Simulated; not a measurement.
A self-consistent single point of K₃NaS₂ (P-6m2, 6 atoms in the cell) with the unnamed code.

Method: PBE0, default PAW files made with PBE (plane waves; the unnamed code).

```
CELL_PARAMETERS angstrom
      5.19796     0.00000     0.00000
     -2.59898     4.50157     0.00000
      0.00000     0.00000     7.52256
ATOMIC_POSITIONS crystal
  K  0.66667 0.33333 0.74770
  K  0.66667 0.33333 0.25230
  K  0.33333 0.66667 0.00000
  Na 0.00000 0.00000 0.50000
  S  0.33333 0.66667 0.50000
  S  0.00000 0.00000 0.00000
```

Reference input (self-consistent single point, DFT, PBE0, plane waves, default PAW files made with PBE): basis.ecutwfc = 30.9 Ry; kpoints.mp_grid.grid = 5 5 3; hamiltonian.xc = pbe0; hamiltonian.pseudopotentials = {kind: paw} (the program's default PAW files); scf.occupations.method = fixed. This run's input differs from it in these lines:

Input for the unnamed code:
```diff
@@ -14,3 +14,3 @@
 basis:
-  ecutwfc: 30.9 Ry
+  ecutwfc: 24.6 Ry
 kpoints:
```

Log, with long lists cut:

```
   [... inner SCF lines left out ...]
SCF 1 stopped early in 3 iterations: F = -7909.746937 eV  dr2 = 6.18e-5
Functional: x = 0.75 pbe(κ = 0.804, μ = 0.2195149727645171) + 0.25 exact, c = pbe(β = 0.06672455060314922)
Exchange kernel: α = 0.2500, full range, Wigner–Seitz truncation, v(0) = 19232.0983 eV·Å³, q-mesh 5×5×3, nearest image of the exchange supercell L = 22.57 Å, …
SCF 2 stopped early in 6 iterations: F = -7915.080946 eV  dr2 = 2.78e-6
hybrid outer 1: dexx = +1.315e-2 eV, tail = 2.14e-5 eV
Exchange kernel: α = 0.2500, full range, Wigner–Seitz truncation, v(0) = 19232.0983 eV·Å³, q-mesh 5×5×3, nearest image of the exchange supercell L = 22.57 Å, …
SCF 3 converged in 5 iterations: F = -7915.080973 eV  dr2 = 1.69e-9
hybrid outer 2: dexx = +7.976e-7 eV, tail = 1.42e-8 eV, Δε = 2.61e-3 eV (about 7.19e-5 eV left of the loop's levels), ΔF = 4.53e-4 eV/Å (tail 1.51e-4)
the search or the solves at the SCF's close seem to have found levels that the self-consistency loop had missed (the run counts 1) …
hybrid SCF converged: 2 outer / 11 inner (+3 warm-up), last move |dexx| = 7.98e-7 eV, tail = 1.42e-8 eV
Stability not checked (fock_operator)
Free energy (F): -7915.080974 eV
Frozen-core exchange: fock
Internal energy: -7915.080974 eV  (E = F + TS)
E sigma→0 (E₀):  -7915.080974 eV
Fermi energy:    2.458628 eV
--- Forces (eV/Å), atoms counted from 1 ---
   [... lines left out ...]
  atom   6  S      0.00000000    -0.00000000     0.00000000
--- Stress (GPa, compression-positive) ---
       -2.068340      -0.000000       0.000000
       -0.000000      -2.068340       0.000000
        0.000000       0.000000      -0.945131
  P = ⅓ Tr σ = -1.6939 GPa (-16.939 kbar)
  The stress holds the Pulay correction. Without it, at fixed plane waves, as pw.x and ABINIT print it: P = -1.8682 GPa
```

The run converged, with 14 iterations in all over 3 SCF loops. Against the reference run the free energy goes up by 2.5 meV/atom, the pressure hardly changes (-1.70 to -1.69 GPa), the largest force stays at 0.008 eV/Å and the gap on the mesh moves little (3.300 to 3.301 eV).

The starting cell comes from a database of computed structures (which also holds hypothetical and non-ambient phases and stackings), without a prior relaxation at this level. Its lattice was rescaled by a random factor within 2.5 % of one. The unnamed code's pressure includes its estimate of the finite-basis (Pulay) stress. The cutoff lies below the one recommended for these files.

Cost on one core of a shared machine: roughly 2 min.
